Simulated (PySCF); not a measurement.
Gas-phase reaction: Si(NH₂)₄ + SiN = 5 N + 2 SiH₄

Computed with PySCF and rigid-rotor harmonic-oscillator thermochemistry at 1 bar. † marks an energy on the PBE0/def2-TZVP geometry and frequencies; other levels use their own. 6-31G* has spherical d functions here. Open shells (unrestricted): SiN (multiplicity 2), N (multiplicity 4); the rest are closed-shell singlets. B3LYP is the form with VWN-RPA correlation. Si(NH₂)₄: computed as isolated molecules; such fragments, hydroxides, amides, oligomers or adducts are transient or little studied in the gas. The harmonic model lacks anharmonicity and excited electronic states, which grow with temperature; levels with a mode under 35 cm⁻¹ are left out. Internal rotation in Si(NH₂)₄ is treated as a harmonic vibration of one conformer, which makes the entropy rough.

ΔH° and ΔS° at 298 K: B3LYP/6-31G* 2149 kJ, 624 J/K; B3LYP/def2-TZVP† 2283 kJ, 623 J/K; BLYP/def2-TZVP† 2367 kJ, 623 J/K; M06-2X/def2-TZVP† 2314 kJ, 623 J/K; PBE/def2-TZVP† 2480 kJ, 623 J/K; PBE0/def2-SVP† 2239 kJ, 623 J/K.

Question: With the heat capacities included, give log10 K (1 bar) at 500, 600, 1000, 1200, 2500 K from B3LYP/6-31G*, B3LYP/def2-TZVP†, BLYP/def2-TZVP†, M06-2X/def2-TZVP†, PBE/def2-TZVP†, PBE0/def2-SVP†.

Answer: 
```tsv
T (K)	B3LYP/6-31G*	B3LYP/def2-TZVP†	BLYP/def2-TZVP†	M06-2X/def2-TZVP†	PBE/def2-TZVP†	PBE0/def2-SVP†
500	-191.9	-205.8	-214.6	-209.1	-226.4	-201.2
600	-154.4	-166.0	-173.4	-168.8	-183.2	-162.2
1000	-79.4	-86.4	-90.8	-88.0	-96.7	-84.1
1200	-60.6	-66.5	-70.1	-67.8	-75.0	-64.5
2500	-11.8	-14.6	-16.4	-15.3	-18.7	-13.7
```
